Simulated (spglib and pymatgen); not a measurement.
MnNi(BiO₃)₂ structure problem

```
CELL_PARAMETERS angstrom
      4.80703    -2.75442     0.00000
      4.80703     2.75442     0.00000
     -3.00242     0.00000     9.19226
ATOMIC_POSITIONS crystal
  Mn 0.74960 0.74640 0.25090
  Mn 0.25360 0.25040 0.74910
  Ni 0.99390 0.00610 0.00000
  Ni 0.51430 0.48570 0.50000
  Bi 0.83900 0.89100 0.62570
  Bi 0.10900 0.16100 0.37430
  Bi 0.67070 0.59510 0.87660
  Bi 0.40490 0.32930 0.12340
  O  0.85500 0.96080 0.16920
  O  0.03920 0.14500 0.83080
  O  0.64180 0.53160 0.32970
  O  0.46840 0.35820 0.67030
  O  0.12190 0.55890 0.36950
  O  0.44110 0.87810 0.63050
  O  0.93930 0.37370 0.59070
  O  0.62630 0.06070 0.40930
  O  0.86810 0.43090 0.09360
  O  0.56910 0.13190 0.90640
  O  0.06080 0.62320 0.86590
  O  0.37680 0.93920 0.13410
```

Question: Compute the reciprocal basis b1, b2, b3 (a_i·b_j = 2π δ_ij).

Answer: rows in 1/Å:
```
 0.6535  -1.1406   0.2135
 0.6535   1.1406   0.2135
 0.0000   0.0000   0.6835
```

Zone volume 1.019 Å⁻³.

Question: How many irreducible k-points remain of a Γ-centred 5×5×3 mesh, with time reversal?

Answer: 24 of 75.

Coordinates from mp-562612 of the Materials Project (computed, not measured). By spglib and pymatgen, symprec 0.01 Å.
